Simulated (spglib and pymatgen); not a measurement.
Simulated powder pattern, Fe Kα, λ = 1.93735 Å (kinematic, ideal powder, no thermal factors, no anomalous dispersion; the 14 strongest lines at most, above 1 %, up to 2θ = 90°):

```csv
2θ (°),I/Imax (%)
27.92,5.9
37.53,43
43.27,34
50.39,34
52.28,100
57.69,23
58.59,6.7
74.77,15
75.56,12
79.37,6.4
80.10,18
86.10,26
```

### Question
Pick the candidate that matches the pattern.
A. GaCuBr4, P-42c (No. 112), a = b = 5.7848 Å, c = 10.6288 Å, α = β = γ = 90.00°
B. DyGa2Cu3, P6/mmm (No. 191), a = b = 5.2549 Å, c = 4.0155 Å, α = β = 90.00°, γ = 120.00°
C. GaCuSe2, I-42d (No. 122), a = b = 5.6027 Å, c = 11.1103 Å, α = β = γ = 90.00°
D. NdGa3Cu, I-4m2 (No. 119), a = b = 4.1598 Å, c = 10.5657 Å, α = β = γ = 90.00°

### Answer
B, DyGa2Cu3, P6/mmm (No. 191), a = b = 5.2549 Å, c = 4.0155 Å, α = β = 90.00°, γ = 120.00°

Other candidates: NdGa3Cu, DFT-relaxed, Materials Project mp-1220168; GaCuSe2, DFT-relaxed, Materials Project mp-4840; GaCuBr4, DFT-relaxed, Materials Project mp-1212660.

Coordinates from mp-568354 of the Materials Project (computed, not measured). (spglib and pymatgen; tolerance 0.01 Å.)
